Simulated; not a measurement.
Relaxation of [Al(Me)2F]+ (ligands placed rigidly round Al1: T-shaped). Method: PBE0/def2-TZVP, unrestricted.

Input for the program:
```yaml
crystal:
  periodic: [false, false, false]
  atoms:
    - { symbol: Al, position_ang: [-0.1673, -0.0037, -0.0002] }
    - { symbol: C, position_ang: [-0.1673, -0.0037, 1.9864] }
    - { symbol: H, position_ang: [-0.6432, -0.8938, 2.4036] }
    - { symbol: H, position_ang: [-0.703, 0.8535, 2.4027] }
    - { symbol: H, position_ang: [0.8543, 0.0396, 2.3779] }
    - { symbol: C, position_ang: [-0.1673, -0.0037, -1.9863] }
    - { symbol: H, position_ang: [0.7799, 0.3579, -2.3974] }
    - { symbol: H, position_ang: [-0.9448, 0.6565, -2.3833] }
    - { symbol: H, position_ang: [-0.3331, -0.999, -2.4032] }
    - { symbol: F, position_ang: [1.4918, -0.0037, -0.0002] }
basis:
  gaussian: { orbitals: def2-TZVP }
hamiltonian:
  xc: pbe0
total_charge: 1
magnetization:
  spin_polarized: true
  initial_magnetization: 1
relax:
  f_tol: 0.004
  max_steps: 150
  escape_saddle: false
```

Output:

```
[...]
integrals: 0.07 GiB planned
1059 factors; their error is unknown
mean field: 0.87 GiB planned
mean field -11472.63426099 eV, -421.6115326606 hartree, gradient 2.3e-5 eV, S^2 0.763524; 0 other end points of the search recorded, 0 dependent functions left out
the calculation of the forces begins
reference -11472.63429300 eV, -421.6115338369 hartree; 20, 19 occupied and 146, 147 virtual orbitals, 1059 factors
relax step  33: F+E_penalty+E_count = -11472.63426099 eV  Δ(F+E_penalty+E_count) = -1.641e-5 eV  max|allowed force component| = 1.369e-2 eV/Å  Δτ_max = 0.0027 Å  (27 SCF iters, accepted)
these checks for a lower state are left out or cut short: starts, cluster_reference, orbital_swaps, neighbouring_geometries, increment
integrals: 0.07 GiB planned
1059 factors; their error is unknown
mean field: 0.87 GiB planned
mean field -11472.63430353 eV, -421.6115342239 hartree, gradient 1.2e-5 eV, S^2 0.763542; 0 other end points of the search recorded, 0 dependent functions left out
the calculation of the forces begins
reference -11472.63433554 eV, -421.6115354002 hartree; 20, 19 occupied and 146, 147 virtual orbitals, 1059 factors
relax step  34: F+E_penalty+E_count = -11472.63430353 eV  Δ(F+E_penalty+E_count) = -4.254e-5 eV  max|allowed force component| = 5.838e-3 eV/Å  Δτ_max = 0.0224 Å  (34 SCF iters, accepted)
these checks for a lower state are left out or cut short: starts, cluster_reference, orbital_swaps, neighbouring_geometries, increment
integrals: 0.07 GiB planned
1059 factors; their error is unknown
mean field: 0.87 GiB planned
mean field evaluation 256: about -11472.6343 eV, gradient 1.1e-4 eV
mean field -11472.63429723 eV, -421.6115339923 hartree, gradient 1.4e-5 eV, S^2 0.763576; 0 other end points of the search recorded, 0 dependent functions left out
the calculation of the forces begins
reference -11472.63432925 eV, -421.6115351692 hartree; 20, 19 occupied and 146, 147 virtual orbitals, 1059 factors
relax step  35: F+E_penalty+E_count = -11472.63429723 eV  Δ(F+E_penalty+E_count) = +6.301e-6 eV  max|allowed force component| = 2.245e-2 eV/Å  Δτ_max = 0.0403 Å  (34 SCF iters, rejected (line search))
these checks for a lower state are left out or cut short: starts, cluster_reference, orbital_swaps, neighbouring_geometries, increment
integrals: 0.07 GiB planned
1059 factors; their error is unknown
mean field: 0.87 GiB planned
mean field -11472.63433356 eV, -421.6115353276 hartree, gradient 1.2e-5 eV, S^2 0.763551; 0 other end points of the search recorded, 0 dependent functions left out
the calculation of the forces begins
reference -11472.63436558 eV, -421.6115365041 hartree; 20, 19 occupied and 146, 147 virtual orbitals, 1059 factors
relax step  36: F+E_penalty+E_count = -11472.63433356 eV  Δ(F+E_penalty+E_count) = -3.004e-5 eV  max|allowed force component| = 4.969e-3 eV/Å  Δτ_max = 0.0196 Å  (34 SCF iters, accepted)
these checks for a lower state are left out or cut short: starts, cluster_reference, orbital_swaps, neighbouring_geometries, increment
integrals: 0.07 GiB planned
1059 factors; their error is unknown
mean field: 0.87 GiB planned
mean field -11472.63433778 eV, -421.6115354826 hartree, gradient 1.3e-5 eV, S^2 0.763571; 0 other end points of the search recorded, 0 dependent functions left out
the calculation of the forces begins
reference -11472.63436981 eV, -421.6115366595 hartree; 20, 19 occupied and 146, 147 virtual orbitals, 1059 factors
relax step  37: F+E_penalty+E_count = -11472.63433778 eV  Δ(F+E_penalty+E_count) = -4.217e-6 eV  max|allowed force component| = 1.753e-2 eV/Å  Δτ_max = 0.0407 Å  (33 SCF iters, accepted)
these checks for a lower state are left out or cut short: starts, cluster_reference, orbital_swaps, neighbouring_geometries, increment
integrals: 0.07 GiB planned
1059 factors; their error is unknown
mean field: 0.87 GiB planned
mean field -11472.63435499 eV, -421.6115361150 hartree, gradient 1.6e-5 eV, S^2 0.763560; 0 other end points of the search recorded, 0 dependent functions left out
the calculation of the forces begins
reference -11472.63438701 eV, -421.6115372918 hartree; 20, 19 occupied and 146, 147 virtual orbitals, 1059 factors
relax step  38: F+E_penalty+E_count = -11472.63435499 eV  Δ(F+E_penalty+E_count) = -1.721e-5 eV  max|allowed force component| = 6.988e-3 eV/Å  Δτ_max = 0.0133 Å  (35 SCF iters, accepted)
these checks for a lower state are left out or cut short: starts, cluster_reference, orbital_swaps, neighbouring_geometries, increment
integrals: 0.07 GiB planned
1059 factors; their error is unknown
mean field: 0.87 GiB planned
mean field -11472.63436003 eV, -421.6115363003 hartree, gradient 1.1e-5 eV, S^2 0.763556; 0 other end points of the search recorded, 0 dependent functions left out
the calculation of the forces begins
reference -11472.63439205 eV, -421.6115374770 hartree; 20, 19 occupied and 146, 147 virtual orbitals, 1059 factors
relax step  39: F+E_penalty+E_count = -11472.63436003 eV  Δ(F+E_penalty+E_count) = -5.040e-6 eV  max|allowed force component| = 2.985e-3 eV/Å  Δτ_max = 0.0025 Å  (27 SCF iters, accepted)
these checks for a lower state are left out or cut short: starts, cluster_reference, orbital_swaps, neighbouring_geometries, increment
integrals: 0.07 GiB planned
1059 factors; their error is unknown
mean field: 0.87 GiB planned
mean field evaluation 288: about -11472.6236 eV, gradient 7.3e-4 eV
mean field -11472.63436518 eV, -421.6115364896 hartree, gradient 1.5e-5 eV, S^2 0.763547; 0 other end points of the search recorded, 0 dependent functions left out
the calculation of the forces begins
reference -11472.63439721 eV, -421.6115376666 hartree; 20, 19 occupied and 146, 147 virtual orbitals, 1059 factors
relax step  40: F+E_penalty+E_count = -11472.63436518 eV  Δ(F+E_penalty+E_count) = -5.154e-6 eV  max|allowed force component| = 3.801e-3 eV/Å  Δτ_max = 0.0096 Å  (35 SCF iters, accepted)
these checks for a lower state are left out or cut short: starts, cluster_reference, orbital_swaps, neighbouring_geometries, increment
integrals: 0.07 GiB planned
1059 factors; their error is unknown
mean field: 0.87 GiB planned
mean field -11472.63436816 eV, -421.6115365991 hartree, gradient 1.5e-5 eV, S^2 0.763538; 0 other end points of the search recorded, 0 dependent functions left out
the calculation of the forces begins
reference -11472.63440019 eV, -421.6115377761 hartree; 20, 19 occupied and 146, 147 virtual orbitals, 1059 factors
relax step  41: F+E_penalty+E_count = -11472.63436816 eV  Δ(F+E_penalty+E_count) = -2.978e-6 eV  max|allowed force component| = 2.686e-3 eV/Å  Δτ_max = 0.0095 Å  (35 SCF iters, accepted)
these checks for a lower state are left out or cut short: starts, cluster_reference, orbital_swaps, neighbouring_geometries, increment
integrals: 0.07 GiB planned
1059 factors; their error is unknown
mean field: 0.87 GiB planned
mean field -11472.63436909 eV, -421.6115366332 hartree, gradient 2.3e-5 eV, S^2 0.763530; 0 other end points of the search recorded, 0 dependent functions left out
the calculation of the forces begins
reference -11472.63440112 eV, -421.6115378102 hartree; 20, 19 occupied and 146, 147 virtual orbitals, 1059 factors
relax step  42: F+E_penalty+E_count = -11472.63436909 eV  Δ(F+E_penalty+E_count) = -9.283e-7 eV  max|allowed force component| = 2.045e-3 eV/Å  Δτ_max = 0.0041 Å  (27 SCF iters, accepted)
integrals: 0.07 GiB planned
1059 factors; their error is unknown
mean field: 0.87 GiB planned
mean field evaluation 320: about -11472.6344 eV, gradient 6.4e-3 eV
mean field -11472.63436909 eV, -421.6115366332 hartree, gradient 2.8e-5 eV, S^2 0.763530; 1 other end points of the search recorded, 0 dependent functions left out
the calculation of the forces begins
reference -11472.63440112 eV, -421.6115378102 hartree; 20, 19 occupied and 146, 147 virtual orbitals, 1059 factors
Total energy: -11472.63440112 eV, -421.6115378102 hartree
Atom 0 at     0.849129    -0.127558     0.051685 Å, force     0.001849    -0.000426     0.002045 eV/Å
Atom 1 at    -0.305834     0.101381     1.643216 Å, force     0.000366    -0.000318    -0.001439 eV/Å
Atom 2 at    -1.039538    -0.704247     1.661835 Å, force    -0.000112    -0.000090     0.000179 eV/Å
Atom 3 at    -0.772579     1.085158     1.599228 Å, force    -0.000141     0.000398     0.000148 eV/Å
Atom 4 at     0.440919     0.017896     2.441917 Å, force    -0.000068     0.000023     0.000524 eV/Å
Atom 5 at    -0.334021    -0.004466    -1.659826 Å, force    -0.000659    -0.000020    -0.001154 eV/Å
Atom 6 at     0.190207     0.840994    -2.115678 Å, force     0.000181     0.000213    -0.000068 eV/Å
Atom 7 at    -1.374871     0.158768    -1.400930 Å, force    -0.000115     0.000052     0.000214 eV/Å
Atom 8 at    -0.082756    -0.992387    -2.057771 Å, force     0.000069    -0.000159     0.000008 eV/Å
Atom 9 at     2.429344    -0.375639    -0.163676 Å, force    -0.001371     0.000326    -0.000457 eV/Å
Dipole moment:    -0.822103     0.123490    -0.055822 e Å
```

Vibrations at the relaxed geometry, end of the output:

```
Atom 2 at    -1.039538    -0.704247     1.661835 Å, force    -0.000124    -0.000101     0.000203 eV/Å
Atom 3 at    -0.772578     1.085158     1.599228 Å, force    -0.000147     0.000382     0.000125 eV/Å
Atom 4 at     0.440919     0.017896     2.441917 Å, force    -0.000082     0.000011     0.000513 eV/Å
Atom 5 at    -0.334021    -0.004466    -1.659826 Å, force    -0.000680    -0.000011    -0.001234 eV/Å
Atom 6 at     0.190208     0.840994    -2.115678 Å, force     0.000204     0.000210    -0.000069 eV/Å
Atom 7 at    -1.374871     0.158768    -1.400930 Å, force    -0.000111     0.000058     0.000193 eV/Å
Atom 8 at    -0.082756    -0.992387    -2.057771 Å, force     0.000118    -0.000159     0.000029 eV/Å
Atom 9 at     2.429344    -0.375639    -0.163676 Å, force    -0.001375     0.000313    -0.000689 eV/Å
Dipole moment:    -0.822104     0.123490    -0.055827 e Å
Vibrations: 30.42 59.97 68.58 134.68 166.37 343.55 478.00 531.19 587.60 675.97 676.86 937.67 978.19 1163.40 1352.11 1369.30 1399.26 1413.36 3029.30 3034.05 3161.77 3164.74 3196.08 3242.30 cm⁻¹, zero-point energy 1.933829 eV
```

Outcome: the intended bonds are there, in a shape that is trigonal planar; minimum. <S²> = 0.76. Bonds are judged by distance (1.2 times the sum of covalent radii, 1.32 for bridging hydrogen, 1.5 where pieces are held stiffly; atoms across a flat four-ring of two O, N, S or halogen bridges, and doubly bridged s-block atoms, are not joined).
